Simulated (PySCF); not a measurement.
Gas-phase reaction: 2 SnHCl + H2 + 2 Cl ⇌ 2 SnH2Cl2

Method: PySCF energies plus ideal-gas RRHO corrections (1 bar). † marks an energy on the PBE0/def2-TZVP geometry and frequencies; other levels use their own. MP2 freezes the core. Open shells (unrestricted): Cl (multiplicity 2); the rest are closed-shell singlets. Spin-orbit splitting is ignored; it lowers the true energy and changes the entropy of Cl. B3LYP is the form with VWN-RPA correlation. Sn: scalar-relativistic def2 core potential, no spin-orbit coupling. SnHCl, SnH2Cl2: computed as isolated molecules; such fragments, hydroxides, amides, oligomers or adducts are transient or little studied in the gas. MP2 isn't extrapolated to the basis-set limit.

PBE0/def2-QZVP† gives ΔH°(298 K) = -650 kJ.

Q: What do PBE/def2-SVP, MP2/def2-SVP†, B3LYP/def2-TZVP† give?

A: PBE/def2-SVP: -631 kJ; MP2/def2-SVP†: -646 kJ; B3LYP/def2-TZVP†: -573 kJ. For scale, ΔH°(298 K) is -650 kJ at this level, -659 kJ at ωB97M-V/def2-TZVP†, and runs from -772 to -369 kJ over the 18 levels computed.
